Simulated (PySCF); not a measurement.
Gas-phase reaction: H₂Te + Br₂ + 2 F₂ = TeF₄ + 2 HBr

Method: PySCF energies (xtb for GFN2) plus ideal-gas RRHO corrections (1 bar). † marks an energy on the PBE0/def2-TZVP geometry and frequencies; other levels use their own. MP2 freezes the core. All species are closed-shell singlets. Te: scalar-relativistic def2 core potential, no spin-orbit coupling. Br: all electrons, no relativistic terms. MP2 isn't extrapolated to the basis-set limit. Warning, point group unlike the PBE0 one: TeF₄ (GFN2-xTB).

```json
[
 {"level": "GFN2-xTB", "ΔH°(298 K), kJ": "[?]"},
 {"level": "MP2/def2-SVP†", "ΔH°(298 K), kJ": "[?]"},
 {"level": "PBE/def2-SVP", "ΔH°(298 K), kJ": "-1010"},
 {"level": "PBE0/def2-QZVP†", "ΔH°(298 K), kJ": "-1145"},
 {"level": "PBE0/def2-TZVP", "ΔH°(298 K), kJ": "-1114"},
 {"level": "ωB97X-V/def2-TZVP†", "ΔH°(298 K), kJ": "[?]"}
]
```

Problem. Fill in the missing entries.

Solution. 
- GFN2-xTB, ΔH°(298 K), kJ: -992
- MP2/def2-SVP†, ΔH°(298 K), kJ: -1071
- ωB97X-V/def2-TZVP†, ΔH°(298 K), kJ: -1130
